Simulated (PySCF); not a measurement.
Gas-phase reaction: 2 CH2Cl2 + 2 C2H4 = C2Cl4 + 2 C2H6

Computed with PySCF and rigid-rotor harmonic-oscillator thermochemistry at 1 bar. 'Table' is the NASA 1993 thermochemical table (part measured, part estimated). † marks an energy on the PBE0/def2-TZVP geometry and frequencies; other levels use their own. CCSD(T) freezes the core. 6-31G* has spherical d functions here. All species are closed-shell singlets. B3LYP is the form with VWN-RPA correlation. CCSD(T) isn't extrapolated to the basis-set limit; its ΔH°(298 K) is -130.3 kJ in def2-SVP and -101.9 kJ in def2-TZVPP. The harmonic model lacks anharmonicity and excited electronic states, which grow with temperature; levels with a mode under 35 cm⁻¹ are left out. Internal rotation in C2H6 is treated as a harmonic vibration of one conformer, which makes the entropy rough. Soft modes under 120 cm⁻¹ make the harmonic entropy rough for C2Cl4. The table's entry may be an old estimate for C2Cl4 (not checked at source).

ΔH° and ΔS° at 298 K: table -94 kJ, -180 J/K; B3LYP/6-31G* -104 kJ, -183 J/K; B3LYP/def2-TZVP† -84 kJ, -182 J/K; CCSD(T)/def2-SVP† -130 kJ, -182 J/K.

**Question.** With the heat capacities included, give log10 K at 600, 1000, 1200, 1600, 2500 K for each.

**Answer.** 
| T (K) | table | B3LYP/6-31G* | B3LYP/def2-TZVP† | CCSD(T)/def2-SVP† |
|---|---|---|---|---|
| 600 | -1.1 | -0.4 | -2.1 | 1.9 |
| 1000 | -4.2 | -3.9 | -4.9 | -2.5 |
| 1200 | -5.0 | -4.7 | -5.5 | -3.5 |
| 1600 | -5.9 | -5.7 | -6.3 | -4.8 |
| 2500 | -6.8 | -6.7 | -7.0 | -6.0 |
Ten kJ in ΔG° is worth 0.87 decades in K at 600 K and 0.21 at 2500 K. Holding ΔH° and ΔS° at their 298 K values would give -7.4 (table), -7.4 (B3LYP/6-31G*), -7.8 (B3LYP/def2-TZVP†) at 2500 K.
